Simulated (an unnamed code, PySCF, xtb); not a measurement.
Constitutional and geometric isomers with formula H6N2Si2. Gas-phase values, no solvent. One relaxed conformer stands for each flexible species; it need not be the lowest. Strings in code marks are SMILES.

Quantity: electronic energy of isomers of H6N2Si2 relative to `N/[SiH]=N/[SiH3]`, in kcal/mol. The restricted reference of `[H]/N=[SiH]/[SiH2]N` is unstable towards unrestricted orbitals.

Level 1: frozen-core CCSD(T)/cc-pVTZ // PBE-D3(BJ)/def2-TZVP (unnamed code)
Level 2: PBE-D3(BJ)/def2-TZVP (PySCF)
Level 3: frozen-core MP2/cc-pVTZ // PBE-D3(BJ)/def2-TZVP (unnamed code)
Level 4: GFN2-xTB (xtb)

| species | level 1 | level 2 | level 3 | level 4 |
|---|---|---|---|---|
| `[H]/N=[Si](/N)[SiH3]` | 19.2 | 14.6 | 21.5 | 26.2 |
| `[H]/N=[SiH]/N[SiH3]` (N–Si–N–Si torsion 180°) | 8.42 | 8.29 | 9.07 | -1.54 |
| `N[SiH2]N=[SiH2]` | 8.75 | 9.40 | 9.05 | 1.78 |
| `[H]/N=[SiH]/[SiH2]N` | 27.9 | 24.7 | 30.7 | 26.4 |
